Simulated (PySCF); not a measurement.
Gas-phase reaction: SnI₂ + 2 Cl₂ → SnCl₄ + I₂

Energies from PySCF, thermal terms from the rigid-rotor harmonic-oscillator model, ideal gas at 1 bar. † marks an energy on the PBE0/def2-TZVP geometry and frequencies; other levels use their own. MP2 and CCSD(T) freeze the core. All species are closed-shell singlets. I, Sn: scalar-relativistic def2 core potential, no spin-orbit coupling. MP2 isn't extrapolated to the basis-set limit; its ΔH°(298 K) is -473.6 kJ in def2-SVP and -435.5 kJ in def2-TZVPP. CCSD(T) isn't extrapolated to the basis-set limit; its ΔH°(298 K) is -440.6 kJ in def2-SVP and -426.3 kJ in def2-TZVPP. The harmonic model lacks anharmonicity and excited electronic states, which grow with temperature; levels with a mode under 35 cm⁻¹ are left out. Soft modes under 120 cm⁻¹ make the harmonic entropy rough for SnI₂, SnCl₄.

```tsv
level	ΔE electronic, kJ	ΔH°(298 K), kJ	ΔS°(298 K), J/K	ΔG°(800 K), kJ
BLYP/def2-TZVP†	-348	-344	-162	-218
CCSD(T)/def2-TZVPP†	-430	-426	-162	-300
HF/def2-TZVP†	-456	-452	-162	-325
MP2/def2-SVP†	-478	-474	-162	-347
MP2/def2-TZVPP†	-439	-435	-162	-309
PBE/def2-SVP	-396	-392	-162	-266
PBE0/def2-QZVP†	-408	-404	-162	-278
PBE0/def2-TZVP	-407	-403	-162	-277
r2SCAN/def2-TZVP†	-427	-423	-162	-297
LDA/def2-TZVP†	-398	-394	-162	-268
ωB97X-V/def2-TZVP†	-444	-440	-162	-313
```
ΔH° is lowest at MP2/def2-SVP† and highest at BLYP/def2-TZVP†. No reference value is set beside these.
